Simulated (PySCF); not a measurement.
Gas-phase reaction: 2 TiCl4 + N2 + 3 H2 ⇌ 2 TiCl4.NH3

Energies from PySCF (xtb for GFN2), thermal terms from the rigid-rotor harmonic-oscillator model, ideal gas at 1 bar. † marks an energy on the PBE0/def2-TZVP geometry and frequencies; other levels use their own. 6-31G* has spherical d functions here. All species are closed-shell singlets. Adducts (TiCl4.NH3) have no counterpoise correction, and HF, PBE, BLYP, B3LYP and PBE0 lack dispersion. TiCl4.NH3: computed as isolated molecules; such fragments, hydroxides, amides, oligomers or adducts are transient or little studied in the gas.

```
level               ΔH°(298 K), kJ
------------------  --------------
BLYP/def2-TZVP†                  …
GFN2-xTB                         …
HF/6-31G*                     -206
PBE0/def2-TZVP                   …
LDA/def2-TZVP†                -374
ωB97M-V/def2-TZVP†            -232
ωB97X-V/def2-TZVP†            -229
```

Problem. Complete the blanks.

Solution. 
- BLYP/def2-TZVP†, ΔH°(298 K), kJ: -123
- GFN2-xTB, ΔH°(298 K), kJ: -534
- PBE0/def2-TZVP, ΔH°(298 K), kJ: -245
